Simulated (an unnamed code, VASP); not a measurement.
# CeNi2As2: VASP beside the unnamed code, part 2 of 3

Wanted: the spread between two codes on one cell, functional and k mesh. The cell is taken from a series of VASP runs on this material, whose earlier steps may have relaxed, scaled or displaced it; both programs get it as it stands.

VASP 6.6.1 and the unnamed code.

So far: The starting structure; VASP: band structure, PBEsol, DFT+U.

In doubt: a part-filled 4f shell, where there is one, can sit in one of many states, so energies may not be the lowest and differences between runs may mislead; derivatives with an open 4f shell can jump between states, which bears on forces and vibrations.

### 3. The unnamed code: band structure, PBEsol, DFT+U

Level of this step: the unnamed code beside VASP: Kohn-Sham DFT, plane waves, PBEsol, DFT+U (unnamed code).

The unnamed code runs on its default PAW (the set named soft_2) files.

The same cell, functional, mesh and smearing now go to the unnamed code, which takes its cutoff from its data sets.

input.yaml

```yaml
crystal:
  lattice:
    - [-2.0248579945, 2.0248579945, 4.9433557279]
    - [2.0248579945, -2.0248579945, 4.9433557279]
    - [2.0248579945, 2.0248579945, -4.9433557279]
  atoms:
    - { symbol: Ce, position: [0.0, 0.0, 0.0], spin: 0.976 }
    - { symbol: Ni, position: [0.25, 0.75, 0.5], spin: -0.001 }
    - { symbol: Ni, position: [0.75, 0.25, 0.5], spin: -0.001 }
    - { symbol: As, position: [0.6344975055, 0.6344975055, 0.0], spin: -0.006 }
    - { symbol: As, position: [0.3655024945, 0.3655024945, 0.0], spin: -0.006 }
hamiltonian:
  xc: pbesol
  pseudopotentials: { kind: paw }
  hubbard:
    sites:
      - { species: Ce, l: f, u_eff: 5.0 }
      - { species: Ni, l: d, u_eff: 3.0 }
magnetization:
  spin_polarized: true
kpoints:
  mp_grid: { grid: [9, 9, 9] }
  band_path:
    path:
      - [0.0, 0.0, 0.0]
      - [0.2, -0.2, 0.0]
      - [0.4, -0.4, 0.0]
      - [0.5, -0.5, 0.01119]
      - [0.5, -0.5, 0.04474]
      - [0.5, -0.5, 0.0783]
      - [0.44452, -0.44452, 0.13937]
      - [0.3613, -0.3613, 0.22259]
      - [0.29195, -0.29195, 0.29195]
      - [0.17517, -0.17517, 0.17517]
      - [0.05839, -0.05839, 0.05839]
      - [0.06667, 0.06667, -0.06667]
      - [0.26667, 0.26667, -0.26667]
      - [0.46667, 0.46667, -0.46667]
      - [0.55548, 0.44452, -0.44452]
      - [0.6387, 0.3613, -0.3613]
      - [0.70805, 0.29195, -0.29195]
      - [0.62483, 0.17517, -0.17517]
      - [0.54161, 0.05839, -0.05839]
      - [0.53333, -0.03333, -0.03333]
      - [0.63333, -0.13333, -0.13333]
      - [0.73333, -0.23333, -0.23333]
      - [0.7943, -0.16096, -0.31667]
      - [0.86074, -0.02741, -0.41667]
      - [0.91611, 0.08389, -0.5]
      - [0.74967, 0.25033, -0.5]
      - [0.58322, 0.41678, -0.5]
      - [0.53333, -0.46667, -0.03333]
      - [0.63333, -0.36667, -0.13333]
      - [0.75, -0.25, -0.25]
    npoints: 1
scf:
  occupations: { method: methfessel_paxton, width: 0.2 }
  n_extra_bands: 10
output:
  forces: true
  stress: true
  eigenvalues: true
```

Run with:

```sh
dft run input.yaml --threads 2 --pin off --max-ram 4608MiB --backend cpu --events-out ev --progress --plain --runs-dir out
```

Numbers of over 12 decimals in the logs are rounded to 6 here.

Output:

```text
Ce: projections on atomic orbitals take those of the free atom [Kr 4d10] 4f1 5s2 5p6 5d1 6s2, of charge +0.00 (hamiltonian.pseudopotentials.projection_atoms); the dataset's partial waves leave at most 1.4e-5 of an orbital's norm unspanned inside its sphere
Ni: projections on atomic orbitals take those of the free atom [Ne] 3s2 3p6 3d8 4s2, of charge +0.00 (hamiltonian.pseudopotentials.projection_atoms); the dataset's partial waves leave at most 1.6e-6 of an orbital's norm unspanned inside its sphere
As: projections on atomic orbitals take those of the free atom [Ar] 3d10 4s2 4p3, of charge +0.00 (hamiltonian.pseudopotentials.projection_atoms); the dataset's partial waves leave at most 1.7e-6 of an orbital's norm unspanned inside its sphere
scf.n_extra_bands = 10 over 39 filled bands (N_el = 78.0): the run solves 49 bands
Engine: dft, aarch64-unknown-linux-gnu
Pseudopotentials: kind: paw
Pseudopotential: Ce, paw, valence charge 12, recommended cutoff 420 eV (normal), Ce.paw
Pseudopotential: Ni, paw, valence charge 18, recommended cutoff 420 eV (normal), Ni.paw
Pseudopotential: As, paw, valence charge 15, recommended cutoff 420 eV (normal), As.paw
Functional definition: PBEsol
  exchange = pbesol_x
  correlation = pbesol_c
Crystal: 5 atoms, lattice volume = 81.072 Å³
Basis set: ecut = 420 eV, 1621 PW (Γ), exchange–correlation on 80×80×80 points (8 copies of the dense FFT grid, shifted against one another)
Bands: 49, of which v1, the nominal top of the filled ones, is band 39 counted from 1 (38 counted from 0)
Symmetry: 16 space group operations
Space group: I4/mmm (ITA 139), of the structure as read, at distance tolerance 4.3e-5 Å
Magnetic group: BNS 139.531 (UNI 1191), of the structure as read, at distance tolerance 4.3e-5 Å
k-points: 75 of 729
Non-local potential: Ce, projectors of the file, l = 0: 3, l = 1: 2, l = 2: 2, l = 3: 3
Non-local potential: Ni, projectors of the file, l = 0: 3, l = 1: 2, l = 2: 3, l = 3: 1
Non-local potential: As, projectors of the file, l = 0: 2, l = 1: 2, l = 2: 3, l = 3: 1
PAW form: soft (Blöchl's): semilocal exchange-correlation on the pseudo side does not see the compensation charge
PAW frozen core: Ce, regenerated for the run's functional, and the local potential with it (the file was generated under x = pbe(κ = 0.804, μ = 0.219515), c = pbe(β = 0.066725))
PAW frozen core: Ni, regenerated for the run's functional, and the local potential with it (the file was generated under x = pbe(κ = 0.804, μ = 0.219515), c = pbe(β = 0.066725))
PAW frozen core: As, regenerated for the run's functional, and the local potential with it (the file was generated under x = pbe(κ = 0.804, μ = 0.219515), c = pbe(β = 0.066725))
PAW one-centre angular grid: Ce, 590 points (default); XC on 64 Gauss nodes
PAW one-centre angular grid: Ni, 590 points (default); XC on 64 Gauss nodes
PAW one-centre angular grid: As, 590 points (default); XC on 64 Gauss nodes
Initial density: superposition of atomic densities (chi_scale 0.1, normalization cell, long waves kept (reshape's long-wave potential 0.00 eV rms))
Starting moments: Σ|m| = 0.99 μB on 5 of 5 sites
Initial wavefunctions: pseudopotential atomic-orbital guess
Functional: x = pbesol(κ = 0.804, μ = 0.123457), c = pbesol(β = 0.046)
SCF iter   1: F=—  HF=-27725.981279 eV  |F-HF|=—  |Δ(HF+E_count)|=         —  Δρ=9.85e-2 (↑9.85e-2 ↓9.25e-2)  dr2=2.60e1  dr2_m=1.87e-1  M=0.131 μB ∫|m|=0.161 μB  β_m=0.30  ethr=3.10e-3  ⟨swp⟩=5.2  Hψ=26595  notcnv=0
preconditioner: auto → Kerker (q_TF=auto, 2.711 Å⁻¹)  [metal: Δε(μ)=0.015 eV  Ē_g=10.513 eV  σ=0.200 eV  W_gap=0.07  n_scr=32 (ndim 8)  ℏωp=26.1 eV  f_vac=0.001  D(μ)=2.43/eV (n_scr^D=14)]
spin=Collinear: Kerker preconditioning applied to the charge; magnetization (m = ρ↑ − ρ↓) channel mixes plain (no charge-response kernel on spin).
SCF iter   2: F=—  HF=-27722.379221 eV  |F-HF|=—  |Δ(HF+E_count)|=    3.60e0  S|Δr|=    0.00e0  Δρ=6.03e-2 (↑6.03e-2 ↓5.62e-2)  dr2=8.13e0  dr2_m=9.18e-2  M=0.109 μB ∫|m|=0.146 μB  β_m=0.30  ethr=3.10e-3  ⟨swp⟩=4.3  Hψ=17552  notcnv=0  defer=425
SCF iter   3: F=—  HF=-27720.033647 eV  |F-HF|=—  |Δ(HF+E_count)|=    2.35e0  S|Δr|=    0.00e0  Δρ=3.00e-2 (↑2.36e-2 ↓3.00e-2)  dr2=1.83e0  dr2_m=4.11e-2  M=0.282 μB ∫|m|=0.299 μB  β_m=0.30  ethr=3.10e-3  ⟨swp⟩=4.7  Hψ=17844  notcnv=0  defer=292
SCF iter   4: F=—  HF=-27722.627335 eV  |F-HF|=—  |Δ(HF+E_count)|=    2.59e0  S|Δr|=    0.00e0  Δρ=4.33e-1 (↑4.33e-1 ↓1.23e-1)  dr2=2.24e2  dr2_m=3.28e1  M=5.056 μB ∫|m|=5.062 μB  β_m=0.30  ethr=2.35e-3  ⟨swp⟩=3.6  Hψ=14766  notcnv=1  defer=220
SCF iter   5: F=—  HF=-27733.256367 eV  |F-HF|=—  |Δ(HF+E_count)|=    1.06e1  S|Δr|=    0.00e0  Δρ=5.73e-1 (↑5.73e-1 ↓1.76e-1)  dr2=4.49e2  dr2_m=4.82e1  M=6.914 μB ∫|m|=6.948 μB  β_m=0.30  ethr=2.35e-3  ⟨swp⟩=3.4  Hψ=9910  notcnv=0  defer=14
SCF iter   6: F=—  HF=-27761.621268 eV  |F-HF|=—  |Δ(HF+E_count)|=    2.84e1  S|Δr|=    0.00e0  Δρ=7.78e-1 (↑6.87e-1 ↓7.78e-1)  dr2=2.12e3  dr2_m=3.08e0  M=0.484 μB ∫|m|=0.500 μB  β_m=0.30  ethr=2.35e-3  ⟨swp⟩=3.3  Hψ=14118  notcnv=0  defer=40
[...]
Starting moments: Σ|m| = 0.99 μB on 5 of 5 sites; this step starts from the density that it was given
iter 1 solved again at ethr=6.61e-8 eV; its pass at ethr=3.10e-3 eV (dr2=5.16e-5 eV) is discarded
SCF iter   1: F=—  HF=-27721.333963 eV  |F-HF|=—  |Δ(HF+E_count)|=         —  Δρ=2.49e-4 (↑2.49e-4 ↓1.42e-4)  dr2=8.50e-5  dr2_m=7.15e-6  M=0.988 μB ∫|m|=1.064 μB  β_m=0.30  ethr=6.61e-8  ⟨swp⟩=4.6  Hψ=48274  notcnv=0
preconditioner: auto → Kerker (q_TF=auto, 2.711 Å⁻¹)  [metal: Δε(μ)=0.005 eV  Ē_g=8.788 eV  σ=0.100 eV  W_gap=0.01  n_scr=32 (ndim 8)  ℏωp=26.1 eV  f_vac=0.002  D(μ)=1.66/eV (n_scr^D=10)]
spin=Collinear: Kerker preconditioning applied to the charge; magnetization (m = ρ↑ − ρ↓) channel mixes plain (no charge-response kernel on spin).
iter 2 did not close the SCF: its close was put off for a magnetic moment that had not settled (scf_convergence_deferred on its scf_iter line)
SCF iter   2: F=-27721.333949 eV  HF=-27721.333957 eV  |F-HF|=7.92e-6  |Δ(HF+E_count)|=   5.76e-6  Δρ=1.47e-4 (↑6.30e-5 ↓1.47e-4)  dr2=1.29e-5  dr2_m=4.50e-6  M=0.988 μB ∫|m|=1.064 μB  β_m=0.32  ethr=6.61e-8  ⟨swp⟩=3.1  Hψ=19506  notcnv=0
SCF iter   3: F=-27721.333951 eV  HF=-27721.333956 eV  |F-HF|=4.86e-6  |Δ(HF+E_count)|=   8.50e-7  Δρ=9.17e-5 (↑9.17e-5 ↓7.57e-5)  dr2=9.93e-6  dr2_m=2.85e-6  M=0.988 μB ∫|m|=1.064 μB  ethr=1.65e-8  ⟨swp⟩=2.0  Hψ=19355  notcnv=0
SCF 2 converged in 3 iterations: F = -27721.333951 eV  dr2 = 9.93e-6
Symmetry: 8 space group operations
k-points: 105 of 729
Initial wavefunctions: those read from a saved state, or passed on in memory by an earlier step or the calling program
iter 1 solved again at ethr=1.27e-8 eV; its pass at ethr=1.28e-6 eV (dr2=9.93e-6 eV) is discarded
SCF iter   1: F=—  HF=-27721.333956 eV  |F-HF|=—  |Δ(HF+E_count)|=         —  Δρ=9.20e-5 (↑9.20e-5 ↓7.56e-5)  dr2=9.93e-6  dr2_m=2.85e-6  M=0.988 μB ∫|m|=1.064 μB  ethr=1.27e-8  ⟨swp⟩=1.3  Hψ=45643  notcnv=0
preconditioner: auto → Kerker (q_TF=auto, 2.711 Å⁻¹)  [metal: Δε(μ)=0.004 eV  Ē_g=8.789 eV  σ=0.100 eV  W_gap=0.01  n_scr=32 (ndim 8)  ℏωp=26.1 eV  f_vac=0.002  D(μ)=1.66/eV (n_scr^D=10)]
spin=Collinear: Kerker preconditioning applied to the charge; magnetization (m = ρ↑ − ρ↓) channel mixes plain (no charge-response kernel on spin).
SCF iter   2: F=—  HF=-27721.333914 eV  |F-HF|=—  |Δ(HF+E_count)|=   4.21e-5  Δρ=3.42e-4 (↑2.85e-4 ↓3.42e-4)  dr2=2.53e-4  dr2_m=2.60e-6  M=0.987 μB ∫|m|=1.064 μB  ethr=1.28e-6  ⟨swp⟩=1.1  Hψ=35853  notcnv=0
SCF iter   3: F=—  HF=-27721.333890 eV  |F-HF|=—  |Δ(HF+E_count)|=   2.38e-5  Δρ=1.11e-4 (↑1.11e-4 ↓1.07e-4)  dr2=2.71e-5  dr2_m=3.41e-8  M=0.987 μB ∫|m|=1.064 μB  ethr=3.87e-7  ⟨swp⟩=1.0  Hψ=21444  notcnv=0
SCF iter   4: F=—  HF=-27721.333952 eV  |F-HF|=—  |Δ(HF+E_count)|=   6.18e-5  Δρ=1.72e-5 (↑1.71e-5 ↓1.72e-5)  dr2=6.57e-7  dr2_m=1.10e-9  M=0.987 μB ∫|m|=1.064 μB  ethr=4.42e-8  ⟨swp⟩=1.1  Hψ=21783  notcnv=0
an SCF along what the orbitals of the run's state read of its open shells (or to have them read: on a GPU, or by another smearing), with 8 of the crystal's symmetry operations given up (105 k-points in place of 75), reached no lower state that the run goes on to. This is no proof of a minimum
this state was not tested for a lower state beside it, because cold or Methfessel-Paxton smearing, or corrected tetrahedra, fill the levels in a way that the test cannot read (fill_not_monotonic; see scf.lower_state_search)
NSCF: frozen V_eff on 30 k-points
SCF converged after 35 iterations
an eigenvalue changed by more than its tolerance at an iteration that met the thresholds in force, so the SCF went on 2 times, its first undamped step at iteration 33: the last check found none over its tolerance
Magnetization: 0.9945 μB (39.4973 up, 38.5027 down)
Absolute magnetization: 1.0473 μB (∫|ρ↑−ρ↓|, with the PAW one-centre terms)
Spin contamination: 0.0423 ħ² per cell (⟨S²⟩ above its minimum at these occupations)
Per-site moments (μB) at R_I (Å): [(0.974817, 1.302371), (0.000523056, 0.958925), (0.000523056, 0.958925), (-0.00556622, 0.958925), (-0.00556622, 0.958925)]
Free energy (F): -27721.306617 eV
Harris-Foulkes:  -27721.306617 eV  (|F-HF|=7.79e-10)
Internal energy: -27721.307578 eV  (E = F + TS)
E sigma→0 (E₀):  -27721.306857 eV
Entropy (-TS):   0.000961 eV (0.192 meV/atom)
Fermi energy:    16.232690 eV
--- Per-component energies (eV) ---
  E_band       = -920.808372
  E_kinetic    = 1157.410168
  E_local      = -12508.113364  (includes V_loc(G=0)·N_el)
  E_nonlocal   = -79.561081
  E_hartree    = 5874.231541
  E_xc         = -551.011962
  E_vxc        = -628.423619  (∫ρ·V_xc dr)
  E_hubbard    = 2.908482  (on-site DFT+U / exact-exchange correction)
  E_vhub       = -23.961360  (the Hubbard potential's part of the band-sum identity)
  E_paw        = -12185.691226  (= ΣΔE_a)
  E_vpaw       = -586.620178  (= ΣTr[D̂ρ^β])
  E_aug_tail   = 0.000963  (compensation charges beyond the density's cutoff)
  E_ewald      = -9434.034829
  E_core_change = 2.553731  (= ΣΔE_core)
  E_smearing   = 0.000961  (= −TS)
  E_closure    = 0.000000  (closes the sum)
  Σ components = -27721.306617   (vs F -27721.306617, Δ=0.00e0)
--- Forces (eV/Å), atoms counted from 1 ---
  atom   1  Ce     0.00000000     0.00000000     0.00000000
  atom   2  Ni     0.00000000     0.00000000     0.00000000
  atom   3  Ni     0.00000000     0.00000000     0.00000000
  atom   4  As    -0.00000000    -0.00000000    -0.29216585
  atom   5  As     0.00000000    -0.00000000     0.29216585
  max |Σ_I F_I| component: 1.73e-18 eV/Å
--- Stress (GPa, compression-positive) ---
        2.758955       0.000000       0.000000
        0.000000       2.758955       0.000000
        0.000000      -0.000000       2.276021
  P = ⅓ Tr σ = 2.5980 GPa (25.980 kbar)
--- Band table (eV; the first three rows and the last of 150) ---
  k-point 0 ↑: bands = [... 35 lower, 14.3196, 14.4374, 14.8676, 15.1074, 16.8580, 16.8580, 18.5648, 18.9630, ... 6 higher]
  k-point 1 ↑: bands = [... 35 lower, 14.2818, 14.3139, 15.0226, 15.0760, 16.0312, 17.3540, 18.9169, 19.0897, ... 6 higher]
  k-point 2 ↑: bands = [... 35 lower, 14.1117, 14.2942, 15.0736, 15.1281, 15.4718, 18.3534, 18.8046, 19.0366, ... 6 higher]
  k-point 74 ↓: bands = [... 35 lower, 15.1137, 15.8812, 16.3717, 16.7053, 17.7829, 18.1072, 18.4426, 18.8310, ... 6 higher]
Occupation matrices written to <dir>
```

Elapsed: 4.6 min, on 2 threads of Arm Neoverse V1, shared host; peak memory 2.7 GiB; 9 min of CPU time.

### 4. Comparison

Known differences besides the potentials themselves: U acts on the PAW sphere in VASP and on atomic orbitals in the unnamed code, so only states and trends compare; the data sets hold 78 valence electrons in the unnamed code (default PAW (the set named soft_2) files) and 42 in VASP; the cutoff is 420 eV in the unnamed code and 400 eV in VASP; the unnamed code makes its cores anew for this functional, VASP keeps those of its PBE data sets; site moments are counted in spheres of each program's own size. Total energies have different zeros and are not compared.

Compared:

```
          quantity  unnamed  VASP  difference
    pressure (GPa)    2.60  0.03       +2.57
 total moment (μB)    0.99  1.00        0.00
moment on Ce1 (μB)    0.97  0.98        0.00
```

At this near-relaxed geometry the largest component of a force difference is 299 meV/Å.

### 5. The unnamed code: single point, PBEsol, DFT+U

A single point gives forces, pressure and levels at one fixed geometry, so differences don't come from the geometry; what else differs is listed under the comparison.

The cell is taken from a series of VASP runs on this material, whose earlier steps may have relaxed, scaled or displaced it; both programs get it as it stands.

input.yaml, the sections that differ from step 3:

```yaml
kpoints:
  mp_grid: { grid: [14, 14, 14] }
scf:
  occupations: { method: tetrahedron }
output:
  forces: true
  stress: true
# crystal, hamiltonian, magnetization: as in step 3
```

Output:

```text
Warning: output.forces, output.stress, relax.cell or npt_langevin: where a Kohn–Sham band that disperses or a degenerate level is filled in part under the method tetrahedron, the forces or the stress that this run publishes need not agree with its energy (scf.occupations.method in the input reference, under Limitations); prefer a smearing scheme for the forces or the stress
[...]
k-point 1 ↑: bands = [... 35 lower, 14.3046, 14.3864, 14.9573, 15.0866, 16.3959, 17.0772, 18.7377, 19.0703, ... 6 higher]
  k-point 2 ↑: bands = [... 35 lower, 14.2510, 14.2741, 15.0700, 15.0721, 15.7940, 17.6258, 18.9889, 19.0514, ... 6 higher]
  k-point 243 ↓: bands = [... 35 lower, 14.8689, 15.7303, 16.1387, 16.8154, 18.0963, 18.0963, 18.4766, 19.0563, ... 6 higher]
Occupation matrices written to <dir>
[key lines of the parts left out:]
SCF converged after 70 iterations (68 of them on 48 bands)
Magnetization: 0.9929 μB (39.4964 up, 38.5036 down)
Free energy (F): -27721.308273 eV
Fermi energy:    16.229642 eV
P = ⅓ Tr σ = 2.5929 GPa (25.929 kbar)
```

Run time: 13 min. Hardware: 2 threads; peak memory 2.4 GiB.

The run ends at a pressure of 2.59 GPa, with forces up to 0.27 eV/Å.

### 6. VASP: single point, PBEsol, DFT+U

The same cell, functional, mesh and smearing now go to VASP, with its own data sets and cutoff.

INCAR

```
SYSTEM = CeNi2As2
PREC = Accurate
ENCUT = 400
EDIFF = 1E-06
NELM = 150
ISMEAR = -5
SIGMA = 0.2
LREAL = .FALSE.
ALGO = Normal
GGA = PS
NBANDS = 38
ISPIN = 2
MAGMOM = 0.976 -0.001 -0.001 -0.006 -0.006
LDAU = .TRUE.
LDAUTYPE = 2
LDAUL = 3 2 -1
LDAUU = 5 3 0
LDAUJ = 0 0 0
LDAUPRINT = 1
LASPH = .TRUE.
LMAXMIX = 6
AMIX = 0.2
BMIX = 1E-04
AMIX_MAG = 0.8
BMIX_MAG = 1E-04
LORBIT = 11
LWAVE = .FALSE.
LCHARG = .FALSE.
KPAR = 4
NEDOS = 2001
```

POSCAR

```
CeNi2As2
1.0
   -2.0248579945      2.0248579945      4.9433557279
    2.0248579945     -2.0248579945      4.9433557279
    2.0248579945      2.0248579945     -4.9433557279
Ce Ni As
1 2 2
Direct
    0.0000000000      0.0000000000      0.0000000000
    0.2500000000      0.7500000000      0.5000000000
    0.7500000000      0.2500000000      0.5000000000
    0.6344975055      0.6344975055      0.0000000000
    0.3655024945      0.3655024945      0.0000000000
```

KPOINTS

```
Automatic mesh
0
Gamma
14 14 14
0 0 0
```

PAW data sets: Ce, Ni and As (PBE family, release 64).

Run with:

```sh
mpirun -np 4 vasp_std
```

Output:

```text
[banner, memory and clock lines left out]
running    4 mpi-ranks, on    1 nodes
[...]
[... a notice as in an earlier step ...]

 LDA part: xc-table for (Slater+PW92), standard interpolation
 POSCAR, INCAR and KPOINTS ok, starting setup
[...]
entering main loop
       N       E                     dE             d eps       ncg     rms          rms(c)
DAV:   1     0.304178767318E+03    0.30418E+03   -0.14002E+04 37264   0.109E+03
DAV:   2     0.906313730426E+01   -0.29512E+03   -0.26060E+03 37760   0.249E+02
DAV:   3    -0.289410170936E+02   -0.38004E+02   -0.36385E+02 41816   0.105E+02
DAV:   4    -0.300745661371E+02   -0.11335E+01   -0.11217E+01 46470   0.175E+01
[...]
DAV:  26    -0.287717619855E+02    0.73889E-05   -0.77851E-06 44046   0.201E-02    0.168E-02
DAV:  27    -0.287717564093E+02    0.55761E-05   -0.10844E-05 49144   0.236E-02    0.820E-03
DAV:  28    -0.287717558526E+02    0.55677E-06   -0.32765E-06 52616   0.774E-03
   1 F= -.28771756E+02 E0= -.28771756E+02  d E =0.000000E+00  mag=     0.9960
|                                                                             |
|           W    W    AA    RRRRR   N    N  II  N    N   GGGG   !!!           |
|           W    W   A  A   R    R  NN   N  II  NN   N  G    G  !!!           |
|           W    W  A    A  R    R  N N  N  II  N N  N  G       !!!           |
|           W WW W  AAAAAA  RRRRR   N  N N  II  N  N N  G  GGG   !            |
|           WW  WW  A    A  R   R   N   NN  II  N   NN  G    G                |
|           W    W  A    A  R    R  N    N  II  N    N   GGGG   !!!           |
|                                                                             |
|     Tetrahedron method does not include variations of the Fermi             |
|     occupations, so forces and stress will be inaccurate. We suggest        |
|     using a different smearing scheme ISMEAR = 1 or 2 for metals in         |
|     relaxations.                                                            |
|                                                                             |
```

From OUTCAR (step 6):

```text
  Total        0.0291678      0.0291678     -0.0404488      0.0000000      0.0000000      0.0000000
  in kB        0.5764260      0.5764260     -0.7993651      0.0000000      0.0000000      0.0000000
  external PRESSURE =       0.1178290 kB  Pullay stress =       0.0000000 kB

 POSITION                                       TOTAL-FORCE (eV/Angst)
 -----------------------------------------------------------------------------------
      0.00000      0.00000      0.00000        -0.000000     -0.000000      0.000000
      2.02486     -0.00000      2.47168        -0.000000     -0.000000      0.000000
     -0.00000      2.02486      2.47168        -0.000000     -0.000000     -0.000000
      0.00000      0.00000      6.27309         0.000000      0.000000      0.029595
      0.00000      0.00000      3.61362         0.000000      0.000000     -0.029595
 -----------------------------------------------------------------------------------
    total drift:                                0.000000     -0.000000     -0.000000

  FREE ENERGIE OF THE ION-ELECTRON SYSTEM (eV)
  ---------------------------------------------------
  free  energy   TOTEN  =       -28.7717558526 eV

  energy  without entropy=      -28.7717558526  energy(sigma->0) =      -28.77175585

 magnetization (x)
# of ion       s       p       d       f       tot
--------------------------------------------------
    1       -0.002  -0.003   0.021   0.960   0.976
    2       -0.002  -0.001   0.001   0.000  -0.001
    3       -0.002  -0.001   0.001   0.000  -0.001
    4       -0.002  -0.005   0.001   0.000  -0.006
    5       -0.002  -0.005   0.001   0.000  -0.006
--------------------------------------------------
tot         -0.009  -0.014   0.024   0.960   0.960

[... 1 part as in an earlier step ...]

[... 2 further parts left out ...]
[key lines of the parts left out:]
E-fermi :   8.7915
```

With tetrahedra the forces and stress of a metal are not exact derivatives of the energy.

[end of part 2 of 3]

[Lines on the potential files, build, host, timing and source positions are cut from VASP's logs without a mark.]

[Logs are printed without paths, hosts, clocks, repeated set-up lines and the standing remarks that a program may print on its own settings, such as how far it seeks lower states.]

[Hosts, paths, dates, database ids (printed as entryN), source tags and the programs' standing remarks are cut or masked in the printed files.]
